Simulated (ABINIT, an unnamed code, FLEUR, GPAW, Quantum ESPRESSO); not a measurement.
One structure in several programs: LuH2 (P1, 3 atoms in the cell)

Self-consistent single point.

```
LuH2
1.0
    0.00000     2.49459     2.49459
    2.49459     0.00000     2.49459
    2.49459     2.49459     0.00000
Lu H
1 2
Direct
  0.03306   0.96796   0.99338
  0.22654   0.25399   0.24328
  0.74041   0.77805   0.76334
```

All programs got the same cell, k-point mesh and kind of occupations (in the unnamed code's words: kpoints.mp_grid.grid = 8 8 8; scf.occupations.method = gaussian; scf.occupations.width = 0.2 eV); potentials, basis and cutoffs are each program's usual ones.

| code | model | pressure (GPa) | largest force (eV/Å) | cutoff |
|---|---|---|---|---|
| ABINIT | LDA (PW92), PAW (JTH v2.0 LDA PAW) | -2.92 | 1.042 | 30 Ha |
| GPAW | LDA (Perdew-Wang 92), GPAW PAW datasets LDA (gpaw-data 1.0.1) | -3.13 | 1.047 | 850 eV |
| FLEUR | LDA (Vosko-Wilk-Nusair), all-electron FLAPW (FLEUR), scalar-relativistic valence | – | 1.040 | Kmax 4.7 1/bohr |
| unnamed code | LDA (PW92), PAW files made with PBE | -3.46 | 1.043 | default |
| Quantum ESPRESSO | LDA (PZ), PSlibrary PAW (LDA) pseudopotentials | -4.29 | 1.055 | 55 Ry |

Size of the force on each atom (eV/Å): Sizes of forces hide their directions.

```json
[
 {"code": "ABINIT", "Lu1": "1.042", "H2": "0.543", "H3": "0.746"},
 {"code": "GPAW", "Lu1": "1.047", "H2": "0.544", "H3": "0.745"},
 {"code": "FLEUR", "Lu1": "1.040", "H2": "0.542", "H3": "0.742"},
 {"code": "unnamed code", "Lu1": "1.043", "H2": "0.543", "H3": "0.743"},
 {"code": "Quantum ESPRESSO", "Lu1": "1.055", "H2": "0.547", "H3": "0.748"}
]
```

A dash marks a value that a program does not give, or that is left out as unsure.

The spread over the programs that give each value: pressure within 1.37 GPa; largest force within 0.015 eV/Å.

The starting cell comes from a database of computed structures (which also holds hypothetical and non-ambient phases and stackings), without a prior relaxation at this level. Its atoms were displaced at random from the sites of space group no. 225. On the unnamed code's run: Spin-orbit coupling is off. In the base run, with a pressure of about -3 GPa the cell is away from its equilibrium volume at this level. In the base run, forces exceed 1 eV/Å.

**Question.** Why do the programs differ, and what cannot be compared?

**Answer.** Differences of this kind can come from the potentials, where these differ, and from what each basis and cutoff leave unconverged. The valence holds different numbers of electrons (ABINIT 27, GPAW 27, FLEUR 27, the unnamed code 27, Quantum ESPRESSO 13). The zero of total energies and Fermi levels follows the potentials and each program's conventions, so they are not compared here. FLEUR treats all electrons, but the usual bases taken here (sphere radii, linearisation, local orbitals, empty states) were not tested for convergence, so the values are no reference for the others. The unnamed code's pressure is given at a fixed set of plane waves, as the other plane-wave codes print theirs; with its correction for the finite basis it is -3.32 GPa. The same LDA comes in different parametrisations, which differ slightly.

Left out of this page: Elk (not drawn, or without a comparable value).

Keys are those of the unnamed code.
